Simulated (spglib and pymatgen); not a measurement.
Space group P6/mmm (No. 191); a = 5.377 Å, b = 5.377 Å, c = 4.220 Å, α = 90.00°, β = 90.00°, γ = 120.00°

```json
[
 {"atom": "Eu", "site": "1a", "symmetry": "6/mmm", "x": "0.0000", "y": "0.0000", "z": "0.0000"},
 {"atom": "Zn", "site": "3g", "symmetry": "mmm", "x": "0.5000", "y": "0.5000", "z": "0.5000"},
 {"atom": "Zn", "site": "2c", "symmetry": "-6m2", "x": "0.3333", "y": "0.6667", "z": "0.0000"}
]
```

Problem. Describe the stacking of atomic layers parallel to (100) and the surface mesh of an ideal cut.

Solution. Surface mesh 4.220 Å × 5.377 Å, angle 90.0°, area 22.69 Å². The stacking repeats (up to a lateral shift) every 4.656 Å. Layers (atoms within 0.1 Å grouped), per mesh:

```csv
layer,height (Å),atoms,gap to next (Å)
1,0.00,Zn,0.78
2,0.78,Zn2,0.78
3,1.55,Zn,1.55
4,3.10,Eu Zn,1.55
```

Structure: Materials Project mp-2436, relaxed with DFT. By spglib and pymatgen, symprec 0.01 Å.
